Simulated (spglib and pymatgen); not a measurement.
**Hf3Tl2(CuSe4)2 in C2/m**

```cif
data_Cu4Hf6Se16Tl4
_chemical_formula_sum 'Hf6 Tl4 Cu4 Se16'
_space_group_name_H-M_alt 'C2/m'
_space_group_IT_number 12
_space_group_name_Hall '-C 2y'
_cell_length_a 14.93313
_cell_length_b 3.82186
_cell_length_c 14.50274
_cell_angle_alpha 90.000
_cell_angle_beta 114.647
_cell_angle_gamma 90.000
loop_
_atom_site_label
_atom_site_type_symbol
_atom_site_symmetry_multiplicity
_atom_site_Wyckoff_symbol
_atom_site_fract_x
_atom_site_fract_y
_atom_site_fract_z
_atom_site_occupancy
Hf1 Hf 4 i 0.34489 0.00000 0.61983 1
Hf2 Hf 2 b 0.00000 0.50000 0.00000 1
Tl1 Tl 4 i 0.33151 0.00000 0.19837 1
Cu1 Cu 4 i 0.04074 0.00000 0.19798 1
Se1 Se 4 i 0.39272 0.50000 0.03961 1
Se2 Se 4 i 0.02025 0.00000 0.35544 1
Se3 Se 4 i 0.29523 0.00000 0.41863 1
Se4 Se 4 i 0.14319 0.50000 0.19080 1
```

Decompose the zone-centre vibrations into irreducible representations and say which are IR or Raman active.

Point group 2/m, 15 atoms in the primitive cell, 45 modes. Γ = 14Ag + 7Bg + 8Au + 16Bu. Acoustic: Au + 2Bu. IR active: 7Au + 14Bu. Raman active: 14Ag + 7Bg. Silent: none. (Labels as in phonopy's character tables, standard setting.)

Structure: Materials Project mp-570700, relaxed with DFT. Analysis: spglib and pymatgen, 0.01 Å.
